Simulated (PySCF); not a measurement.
SMILES c1ccc(Cc2ccncc2)cc1 (C₁₂H₁₁N) (GFN2-xTB optimised geometry):

```
24

C     -0.697    -1.783     0.000
C     -1.382    -0.581     0.002
C     -0.686     0.615     0.002
C      0.702     0.624     0.004
C      1.462     1.927    -0.042
C      1.730     2.269    -1.482
C      2.896     1.860    -2.118
C      3.070     2.162    -3.458
N      2.180     2.822    -4.179
C      1.070     3.212    -3.577
C      0.795     2.962    -2.243
C      1.382    -0.587     0.000
C      0.687    -1.783     0.000
H     -1.239    -2.717     0.000
H     -2.462    -0.573     0.004
H     -1.228     1.550     0.007
H      0.871     2.718     0.423
H      2.406     1.826     0.497
H      3.659     1.320    -1.577
H      3.967     1.862    -3.985
H      0.367     3.751    -4.199
H     -0.129     3.305    -1.802
H      2.462    -0.594     0.001
H      1.229    -2.718     0.000
```

Method: B3LYP/def2-SVP run with PySCF.

Problem. What are the frontier orbital energies and the dipole moment?

Solution. HOMO-2 -7.12 eV, HOMO-1 -6.93 eV, HOMO -6.75 eV, LUMO -0.85 eV, LUMO+1 -0.61 eV; dipole moment 2.40 D.

On the same geometry PBE/def2-SVP in PySCF gives HOMO-2 -6.36 eV, HOMO-1 -6.14 eV, HOMO -5.47 eV, LUMO -1.60 eV, LUMO+1 -1.37 eV; dipole moment 2.36 D.

Meta-Löwdin charges at B3LYP/def2-SVP: C1 -0.10, C2 -0.10, C3 -0.11, C4 0.03, C5 -0.18, C6 0.06, C7 -0.14, C8 0.02, N9 -0.25, C10 0.02, C11 -0.14, C12 -0.11, C13 -0.10, H14 0.10, H15 0.10, H16 0.10, H17 0.10, H18 0.10, H19 0.10, H20 0.10, H21 0.10, H22 0.10, H23 0.10, H24 0.10.
